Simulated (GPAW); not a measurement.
## Collinear magnetic orders of Mo/1 ML V on Mo(001), 2 substrate layers with GPAW

Does Mo/1 ML V on Mo(001), 2 substrate layers prefer parallel or opposed moments, or none?

Calculated with GPAW 26.7.0; LDA; plane waves with GPAW's PAW setups, scalar-relativistic.

### Step 1. Starting point

The cell holds 4 atoms: 3 Mo and 1 V. Its edges and angles: a = 3.147 Å, b = 3.147 Å, c = 18.641 Å, α = 90.0°, β = 90.0°, γ = 90.0°. pseudomorphic film on the substrate's lattice, hard-sphere layer spacings, unrelaxed, 14 A of vacuum. Vacuum lies along c.

### Step 2. Order 1, typed as ferro ++++

The parallel start comes first: it fits the smallest cell, keeps the most symmetry and shows whether parallel moments form.

order1.py reads:

```python
import json
import numpy as np
from ase import Atoms
from ase.parallel import paropen, parprint
from gpaw import GPAW

atoms = Atoms(['Mo', 'Mo', 'V', 'Mo'],
    cell=[[3.14683, 0.0, 0.0],
         [0.0, 3.14683, 0.0],
         [0.0, 0.0, 18.641229]],
    scaled_positions=[[0.0, 0.0, 0.375512],
         [0.5, 0.5, 0.459917],
         [0.0, 0.0, 0.542203],
         [0.5, 0.5, 0.624488]],
    pbc=True,
    magmoms=[1.0, 1.0, 1.5, 1.0])
atoms.calc = GPAW(mode={'name': 'pw', 'ecut': 550},
    xc='LDA',
    kpts={'size': (8, 8, 1), 'gamma': True},
    occupations={'name': 'fermi-dirac', 'width': 0.1},
    convergence={'density': 1e-05, 'energy': 1e-05},
    maxiter=200,
    symmetry={'tolerance': 1e-4},
    txt='order1.txt')
e = atoms.get_potential_energy(force_consistent=True)
res = {'free_energy': e, 'energy_sigma0': atoms.get_potential_energy(), 'fermi_energy': atoms.calc.get_fermi_level()}
res['moments'] = atoms.get_magnetic_moments().tolist()
res['total'] = atoms.get_magnetic_moment()
parprint('site moments (muB):', np.round(res['moments'], 3))
parprint(f"total moment: {res['total']:.3f} muB")
parprint(f'free energy: {e:.6f} eV')
atoms.calc.write('order1.gpw')
n = atoms.calc.get_pseudo_density()
up, down = (atoms.calc.get_pseudo_density(spin=i) for i in (0, 1))
np.savez('grids.npz', density=n, spin=up - down)
with paropen('results.json', 'w') as f:
    json.dump(res, f)
```

The run is started by

```console
$ OMP_NUM_THREADS=1 mpirun -n 2 gpaw python order1.py > order1.log
```

The log of the run:

```text
site moments (muB): [-0.  0.  0. -0.]
total moment: -0.000 muB
free energy: -42.096434 eV

--- order1.txt ---
Input parameters:
  mode=PW(ecut=550),
  convergence={'density': 1e-05, 'energy': 1e-05},
  kpts=MonkhorstPack(size=(8, 8, 1), gamma=True),
  maxiter=200,
  occupations=Occupations(name='fermi-dirac', width=0.1),
  symmetry=Symmetry(tolerance=0.0001),
  xc=XC(name='LDA')

Diagonalizing LCAO Hamiltonian
Converting LCAO to pw mode
   .-------.
  /|       |
 * |       |
 | |       |
 | |       |
 | |       |
 | |       |
 | |       |
 | |       |
 | |       |
 | |  Mo   |
 | |       |
 | |       |
 V |  Mo   |
 | |       |
 | |       |
 Mo|       |
 | |       |
 | |       |
 | |       |
 | |       |
 | |       |
 | |       |
 | .-------.
 |/       /
 *-------*

Atoms  # Å, Bohr magnetons
|   | symbol |        x |        y |         z |    initial magnetic moments |
|---|--------|----------|----------|-----------|-----------------------------|
| 0 |     Mo | 0.000000 | 0.000000 |  7.000005 | ( 0.0000,  0.0000,  1.0000) |
| 1 |     Mo | 1.573415 | 1.573415 |  8.573418 | ( 0.0000,  0.0000,  1.0000) |
| 2 |      V | 0.000000 | 0.000000 | 10.107330 | ( 0.0000,  0.0000,  1.5000) |
| 3 |     Mo | 1.573415 | 1.573415 | 11.641224 | ( 0.0000,  0.0000,  1.0000) |

Unit cell  # Å
| periodic |        x |        y |         z |   lengths |    angles |
|----------|----------|----------|-----------|-----------|-----------|
|      yes | 3.146830 | 0.000000 |  0.000000 |  3.146830 | 90.000000 |
|      yes | 0.000000 | 3.146830 |  0.000000 |  3.146830 | 90.000000 |
|      yes | 0.000000 | 0.000000 | 18.641229 | 18.641229 | 90.000000 |

Number of symmetries: 8

BZ-sampling:
  Number of BZ points: 64
  Number of IBZ points: 15

  Monkhorst-Pack size: [8, 8, 1]
  Monkhorst-Pack shift: [0.0625, 0.0625, 0.0]

K-points  # in reciprocal-cell coordinates
|     |                                coordinates |     weight |
|-----|--------------------------------------------|------------|
|   0 | (  0.00000000,   0.00000000,   0.00000000) | 0.01562500 |
|   1 | (  0.12500000,   0.00000000,   0.00000000) | 0.06250000 |
|   2 | (  0.12500000,   0.12500000,   0.00000000) | 0.06250000 |
|   3 | (  0.25000000,   0.00000000,   0.00000000) | 0.06250000 |
|   4 | (  0.25000000,   0.12500000,   0.00000000) | 0.12500000 |
|   5 | (  0.25000000,   0.25000000,   0.00000000) | 0.06250000 |
|   6 | (  0.37500000,   0.00000000,   0.00000000) | 0.06250000 |
|   7 | (  0.37500000,   0.12500000,   0.00000000) | 0.12500000 |
|   8 | (  0.37500000,   0.25000000,   0.00000000) | 0.12500000 |
|   9 | (  0.37500000,   0.37500000,   0.00000000) | 0.06250000 |
| ... |                                            |            |
|  14 | (  0.50000000,   0.50000000,   0.00000000) | 0.01562500 |

Plane wave coefficients: 5464
Cutoff: 550.0 eV

Spin-components: 2 (collinear spins)
Bands:           40
Projectors:      24
Spin-degeneracy: 1
Datatype:        complex128

Parallelization:
  kpt:    2
  domain: 1
  band:   1

Density:
  Valence electrons: 55.0
  Components: 2
  Grid points: [ 18  18 105]
  Charge: 0.0  # |e|

Potential:
  Grid points: [ 18  18 105]

species:
  Mo:
    name:    Molybdenum
    Z:       42.0
    valence: 14
    core:    28
    charge:  0.0  # [|e|]
    compensation charges:
      type: gauss
      rc: 0.38  # [Å]
      lmax: 2
    cutoffs:
      filter: 2.16  # [Å]
      core: 1.42  # [Å]
    projectors
    | kind |    occ | energy [eV] | rcut [Å] |
    |------|--------|-------------|----------|
    |   4s |  2.000 |     -64.384 |    1.238 |
    |   5s |  1.000 |      -4.319 |    1.238 |
    |   4p |  6.000 |     -38.595 |    1.296 |
    |   5p |  0.000 |      -1.161 |    1.296 |
    |   4d |  5.000 |      -3.933 |    1.296 |
    |    d |        |      23.278 |    1.296 |

    Using partial waves for Mo as LCAO basis

  V:
    name:    Vanadium
    Z:       23.0
    valence: 13
    core:    10
    charge:  0.0  # [|e|]
    compensation charges:
      type: gauss
      rc: 0.37  # [Å]
      lmax: 2
    cutoffs:
      filter: 2.14  # [Å]
      core: 0.96  # [Å]
    projectors
    | kind |    occ | energy [eV] | rcut [Å] |
    |------|--------|-------------|----------|
    |   3s |  2.000 |     -69.819 |    1.254 |
    |   4s |  2.000 |      -4.846 |    1.254 |
    |   3p |  6.000 |     -43.961 |    1.281 |
    |   4p |  0.000 |      -1.526 |    1.281 |
    |   3d |  3.000 |      -5.381 |    1.169 |
    |    d |        |      21.830 |    1.169 |

    Using partial waves for V as LCAO basis

Reference energy: -355827.040947  # eV

eigensolver:
  PPCG
  Converge bands: occupied
  niter=2

density mixing:
  MSR1-Mixer
  Pratt-step length: 0.05
  Maximum mixing coefficient: 0.75
  Old densities: 10
  SVD Regularization: 0.005
  Good broyden scale: 1.0
  Trust region scale: 1.0
  Backstep threshold: 4.0
  History deletion threshold: 6.0
  Fourier metric: weight=20.0, sigma=0.015

occupation numbers:
  Fermi-Dirac:
    width: 0.1000  # eV

poisson solver:
  ecut: 4400.0  # eV

xc functional:
  name: None

convergence criteria:
- Maximum integral of absolute [dens]ity change: 1e-05 electrons / valence electron
- Maximum [total energy] change in last 3 cyles: 1e-05 eV / valence electron
- Maximum integral of absolute [eigenst]ate change: 4e-08 eV^2 / valence electron
maximum number of iterations: 200

SCF iterations
|iter     |      energy | eigst |  dens |  magmom |
|---------|-------------|-------|-------|---------|
|iter:   1|       0s |  -45.376240 | +0.48 |       |  +4.4755|
|iter:   2|       5s |  -43.575560 | -0.99 | -0.84 |  +4.3217|
|iter:   3|       9s |  -43.118861 | -1.03 | -0.91 |  +3.8578|
|iter:   4|      14s |  -59.685002 | -0.42 | -0.92 |  +3.5227|
|iter:   5|      18s |  -41.888633 | -0.73 | -0.60 |  +3.2666|
|iter:   6|      23s |  -42.435684 | -1.26 | -1.23 |  +2.4125|
|iter:   7|      27s |  -41.987312 | -1.49 | -1.13 |  +2.5034|
|iter:   8|      33s |  -42.000736 | -1.99 | -1.28 |  +1.7216|
|iter:   9|      38s |  -42.015911 | -2.38 | -1.49 |  +1.0436|
|iter:  10|      42s |  -42.039328 | -2.32 | -1.63 |  +0.6300|
[... 14 iterations left out ...]
|iter:  25|     123s |  -41.979727c| -6.51 | -3.83 |  -0.0009|
|iter:  26|     128s |  -41.979731c| -7.07 | -4.00 |  -0.0014|
|iter:  27|     133s |  -41.979729c| -7.71c| -4.39 |  -0.0009|
|iter:  28|     136s |  -41.979730c| -7.68c| -4.70 |  -0.0006|
|iter:  29|     138s |  -41.979729c| -7.65c| -4.65 |  -0.0006|
|iter:  30|     140s |  -41.979730c| -7.93c| -4.89 |  -0.0004|
|iter:  31|     143s |  -41.979732c| -7.92c| -4.98 |  -0.0003|
|iter:  32|     145s |  -41.979729c| -7.86c| -4.78 |  -0.0003|
|iter:  33|     148s |  -41.979731c| -8.43c| -4.95 |  -0.0002|
|iter:  34|     151s |  -41.979730c| -8.71c| -5.06c|  -0.0001|

Converged in 34 steps
Energy contributions relative to reference atoms: (reference = -355827.040947)

Energy contributions:
  Kinetic:         -72.573802
  Coulomb:          51.874990
  Zero:             -0.582674
  External:          0.000000
  Xc:              -20.581540
  Entropy:          -0.233408
  Spinorbit:         0.000000
  ----------------------------
  Free energy:     -42.096434
  Extrapolated:    -41.979730

dipole moment: (-19.430581, -19.430581, -0.005707)  # |e|*Ang

Total magnetic moment: (0.000000, 0.000000, -0.000146)

Local magnetic moments
|        x |        y |         z |
|----------|----------|-----------|
| 0.000000 | 0.000000 | -0.000068 |  # Mo   0
| 0.000000 | 0.000000 |  0.000025 |  # Mo   1
| 0.000000 | 0.000000 |  0.000007 |  # V    2
| 0.000000 | 0.000000 | -0.000072 |  # Mo   3

Fermi level: 1.268
Eigenvalues  # (at kpt = [0.000, 0.000, 0.000])
| band index |      eig [eV] | occ [0-1] |      eig [eV] | occ [0-1] |
|------------|---------------|-----------|---------------|-----------|
|          0 |       -62.224 |     1.000 |       -62.224 |     1.000 |
|        ... |               |           |               |           |
|         21 |        -1.274 |     1.000 |        -1.274 |     1.000 |
|         22 |         0.594 |     0.999 |         0.594 |     0.999 |
|         23 |         0.742 |     0.995 |         0.742 |     0.995 |
|         24 |         0.742 |     0.995 |         0.742 |     0.995 |
|         25 |         1.035 |     0.911 |         1.035 |     0.911 |
|         26 |         1.124 |     0.808 |         1.124 |     0.809 |
|         27 |         1.251 |     0.542 |         1.251 |     0.542 |
|         28 |         1.251 |     0.542 |         1.251 |     0.542 |
|         29 |         1.380 |     0.246 |         1.380 |     0.246 |
|         30 |         2.137 |     0.000 |         2.137 |     0.000 |
|         31 |         2.333 |     0.000 |         2.333 |     0.000 |
|         32 |         2.333 |     0.000 |         2.333 |     0.000 |
|         33 |         2.513 |     0.000 |         2.513 |     0.000 |
|         34 |         3.455 |     0.000 |         3.455 |     0.000 |
|         35 |         3.669 |     0.000 |         3.669 |     0.000 |
|         36 |         4.100 |     0.000 |         4.100 |     0.000 |
|        ... |               |           |               |           |
|         39 |         4.818 |     0.000 |         4.818 |     0.000 |

No gap
No difference between direct/indirect transitions
```

It took 2.7 min on 2 MPI ranks of Intel Xeon Platinum 8375C at 2.90GHz (Ice Lake), shared host; peak memory 0.62 GiB; 5.5 min of CPU time.

Spin moment in the augmentation sphere by atom:

```tsv
atom	spin moment in the augmentation sphere (μB)
Mo1	-0.0001
Mo2	0.0000
V3	0.0000
Mo4	-0.0001
```

Numbers from this step:

- final state: non-magnetic

After 34 cycles the seed has died away: no moment is left.

### Step 3. Order 2, typed as antiferro q=(0,1/2,0) +-+-+--+

An opposed order shows whether the pairs that it reverses prefer unlike signs.

The cell is doubled to 8 atoms to hold this order. Its mesh is chosen so that both cells sample the same points.

order2.py is the script of step 2 with these lines changed:

```diff
@@ -6,15 +6,19 @@
 
-atoms = Atoms(['Mo', 'Mo', 'V', 'Mo'],
+atoms = Atoms(['Mo', 'Mo', 'Mo', 'Mo', 'V', 'V', 'Mo', 'Mo'],
     cell=[[3.14683, 0.0, 0.0],
-         [0.0, 3.14683, 0.0],
+         [0.0, 6.29366, 0.0],
          [0.0, 0.0, 18.641229]],
     scaled_positions=[[0.0, 0.0, 0.375512],
-         [0.5, 0.5, 0.459917],
+         [0.0, 0.5, 0.375512],
+         [0.5, 0.25, 0.459917],
+         [0.5, 0.75, 0.459917],
          [0.0, 0.0, 0.542203],
-         [0.5, 0.5, 0.624488]],
+         [0.0, 0.5, 0.542203],
+         [0.5, 0.25, 0.624488],
+         [0.5, 0.75, 0.624488]],
     pbc=True,
-    magmoms=[1.0, 1.0, 1.5, 1.0])
+    magmoms=[1.0, -1.0, 1.0, -1.0, 1.5, -1.5, -1.0, 1.0])
 atoms.calc = GPAW(mode={'name': 'pw', 'ecut': 550},
     xc='LDA',
-    kpts={'size': (8, 8, 1), 'gamma': True},
+    kpts={'size': (8, 4, 1), 'gamma': True},
     occupations={'name': 'fermi-dirac', 'width': 0.1},
@@ -23,3 +27,3 @@
     symmetry={'tolerance': 1e-4},
-    txt='order1.txt')
+    txt='order2.txt')
 e = atoms.get_potential_energy(force_consistent=True)
@@ -31,3 +35,3 @@
 parprint(f'free energy: {e:.6f} eV')
-atoms.calc.write('order1.gpw')
+atoms.calc.write('order2.gpw')
 n = atoms.calc.get_pseudo_density()
```

The run is started by

```console
$ OMP_NUM_THREADS=1 mpirun -n 2 gpaw python order2.py > order2.log
```

The log of the run:

```text
Input parameters:
  mode=PW(ecut=550),
  convergence={'density': 1e-05, 'energy': 1e-05},
  kpts=MonkhorstPack(size=(8, 4, 1), gamma=True),
  maxiter=200,
  occupations=Occupations(name='fermi-dirac', width=0.1),
  symmetry=Symmetry(tolerance=0.0001),
  xc=XC(name='LDA')

Diagonalizing LCAO Hamiltonian
Converting LCAO to pw mode
     .-------.
    /|       |
   / |       |
  /  |       |
 *   |       |
 |   |       |
 |   |       |
 |   |       |
 |   |       |
 |   |       |
 |   |  Mo   |
[...]
|   |Mo     |
 | V |  Mo   |
[...]
V   |Mo     |
 | Mo|       |
[...]
Mo  |       |
 |   |       |
 |   |       |
 |   |       |
 |   |       |
 |   .-------.
 |  /       /
 | /       /
 |/       /
 *-------*

Atoms  # Å, Bohr magnetons
|   | symbol |        x |        y |         z |    initial magnetic moments |
|---|--------|----------|----------|-----------|-----------------------------|
| 0 |     Mo | 0.000000 | 0.000000 |  7.000005 | ( 0.0000,  0.0000,  1.0000) |
| 1 |     Mo | 0.000000 | 3.146830 |  7.000005 | ( 0.0000,  0.0000, -1.0000) |
| 2 |     Mo | 1.573415 | 1.573415 |  8.573418 | ( 0.0000,  0.0000,  1.0000) |
| 3 |     Mo | 1.573415 | 4.720245 |  8.573418 | ( 0.0000,  0.0000, -1.0000) |
| 4 |      V | 0.000000 | 0.000000 | 10.107330 | ( 0.0000,  0.0000,  1.5000) |
| 5 |      V | 0.000000 | 3.146830 | 10.107330 | ( 0.0000,  0.0000, -1.5000) |
| 6 |     Mo | 1.573415 | 1.573415 | 11.641224 | ( 0.0000,  0.0000, -1.0000) |
| 7 |     Mo | 1.573415 | 4.720245 | 11.641224 | ( 0.0000,  0.0000,  1.0000) |

Number of symmetries: 2

BZ-sampling:
  Number of BZ points: 32
  Number of IBZ points: 15

  Monkhorst-Pack size: [8, 4, 1]
  Monkhorst-Pack shift: [0.0625, 0.125, 0.0]

Plane wave coefficients: 10896
Cutoff: 550.0 eV

Spin-components: 2 (collinear spins)
Bands:           70
Projectors:      48
Spin-degeneracy: 1
Datatype:        complex128

Parallelization:
  kpt:    2
  domain: 1
  band:   1

Density:
  Valence electrons: 110.0
  Components: 2
  Grid points: [ 18  35 105]
  Charge: 0.0  # |e|

Potential:
  Grid points: [ 18  35 105]

[... setups left out ...]
Reference energy: -711654.081895  # eV

convergence criteria:
- Maximum integral of absolute [dens]ity change: 1e-05 electrons / valence electron
- Maximum [total energy] change in last 3 cyles: 1e-05 eV / valence electron
- Maximum integral of absolute [eigenst]ate change: 4e-08 eV^2 / valence electron
maximum number of iterations: 200

SCF iterations
|iter     |      energy | eigst |  dens |  magmom |
|---------|-------------|-------|-------|---------|
|iter:   1|       0s |  -91.130410 | +0.61 |       |  -0.0000|
|iter:   2|      23s |  -87.407756 | -0.44 | -0.91 |  -0.0000|
|iter:   3|      49s |  -88.086584 | -0.45 | -0.98 |  -0.0000|
|iter:   4|      80s | -104.630923 | +0.22 | -0.94 |  -0.0000|
|iter:   5|      99s |  -83.843653 | -0.31 | -0.74 |  -0.0000|
|iter:   6|     117s |  -84.666747 | -0.39 | -1.24 |  -0.0001|
[...]
|iter:  13|     246s |  -83.983614 | -2.25 | -1.87 |  -0.0014|
|iter:  14|     277s |  -84.023081 | -2.16 | -2.06 |  -0.0022|
|iter:  15|     297s |  -84.025508 | -2.22 | -1.97 |  -0.0017|
|iter:  16|     322s |  -83.967990 | -2.48 | -1.92 |  -0.0021|
```

Run time: 6.2 min. Hardware: 2 MPI ranks; peak memory 1.1 GiB.

The run was cut off at its time limit.

It was cut off while still iterating. More time helps where the residual falls; where it has stalled, the mixing must change.

### Step 4. Order 3, typed as antiferro q=(1/2,1/2,0) +-+--+-+

Another pattern of signs weighs the neighbour shells otherwise.

The cell is doubled to 8 atoms to hold this order. Its mesh is chosen so that both cells sample the same points.

order3.py reads:

```python
import json
import numpy as np
from ase import Atoms
from ase.parallel import paropen, parprint
from gpaw import GPAW

atoms = Atoms(['Mo', 'Mo', 'Mo', 'Mo', 'V', 'V', 'Mo', 'Mo'],
    cell=[[6.29366, 0.0, 0.0],
         [3.14683, 3.14683, 0.0],
         [0.0, 0.0, 18.641229]],
    scaled_positions=[[0.0, 0.0, 0.375512],
         [0.5, 0.0, 0.375512],
         [0.0, 0.5, 0.459917],
         [0.5, 0.5, 0.459917],
         [0.0, 0.0, 0.542203],
         [0.5, 0.0, 0.542203],
         [0.0, 0.5, 0.624488],
         [0.5, 0.5, 0.624488]],
    pbc=True,
    magmoms=[1.0, -1.0, 1.0, -1.0, -1.5, 1.5, -1.0, 1.0])
atoms.calc = GPAW(mode={'name': 'pw', 'ecut': 550},
    xc='LDA',
    kpts={'size': (4, 8, 1), 'gamma': True},
    occupations={'name': 'fermi-dirac', 'width': 0.1},
    convergence={'density': 1e-05, 'energy': 1e-05},
    maxiter=200,
    symmetry={'tolerance': 1e-4},
    txt='order3.txt')
e = atoms.get_potential_energy(force_consistent=True)
res = {'free_energy': e, 'energy_sigma0': atoms.get_potential_energy(), 'fermi_energy': atoms.calc.get_fermi_level()}
res['moments'] = atoms.get_magnetic_moments().tolist()
res['total'] = atoms.get_magnetic_moment()
parprint('site moments (muB):', np.round(res['moments'], 3))
parprint(f"total moment: {res['total']:.3f} muB")
parprint(f'free energy: {e:.6f} eV')
atoms.calc.write('order3.gpw')
with paropen('results.json', 'w') as f:
    json.dump(res, f)
```

The run is started by

```console
$ OMP_NUM_THREADS=1 mpirun -n 2 gpaw python order3.py > order3.log
```

The log of the run:

```text
Input parameters:
  mode=PW(ecut=550),
  convergence={'density': 1e-05, 'energy': 1e-05},
  kpts=MonkhorstPack(size=(4, 8, 1), gamma=True),
  maxiter=200,
  occupations=Occupations(name='fermi-dirac', width=0.1),
  symmetry=Symmetry(tolerance=0.0001),
  xc=XC(name='LDA')

Diagonalizing LCAO Hamiltonian
Converting LCAO to pw mode

            Mo     Mo

       V      V

            Mo     Mo

       Mo     Mo

Atoms  # Å, Bohr magnetons
|   | symbol |        x |        y |         z |    initial magnetic moments |
[...]
|---------|-------------|-------|-------|---------|
|iter:   1|       0s |  -91.177129 | +0.61 |       |  -0.0000|
|iter:   2|      28s |  -87.455453 | -0.44 | -0.91 |  -0.0000|
|iter:   3|      56s |  -88.649191 | -0.41 | -0.99 |  +0.0000|
|iter:   4|      81s | -103.237109 | +0.20 | -0.94 |  -0.0000|
|iter:   5|     106s |  -83.885758 | -0.36 | -0.76 |  -0.0000|
|iter:   6|     131s |  -84.424526 | -0.49 | -1.24 |  -0.0000|
[...]
|iter:  13|     302s |  -83.960078 | -2.58 | -2.04 |  -0.0001|
|iter:  14|     326s |  -83.968555 | -2.81 | -2.59 |  -0.0001|
|iter:  15|     350s |  -83.959671 | -3.40 | -2.31 |  -0.0002|
|iter:  16|     378s |  -83.961679 | -3.31 | -2.90 |  -0.0002|
```

Run time: 7.4 min. Hardware: 2 MPI ranks; peak memory 1.3 GiB.

The run was cut off at its time limit.

It was cut off while still iterating. More time helps where the residual falls; where it has stalled, the mixing must change.

[end of part 1 of 2]

[Logs and program files are shortened in this print: banners, set-up blocks, solver, clock and traceback lines can be left out without a mark of their own.]

[Logs are printed without paths, hosts, clocks, repeated set-up lines and the standing remarks that a program may print on its own settings, such as how far it seeks lower states.]

[Hosts, paths, dates, database ids (printed as entryN), source tags and the programs' standing remarks are cut or masked in the printed files.]

[Where a cell is said to come from a database of computed structures, the database is the Materials Project.]
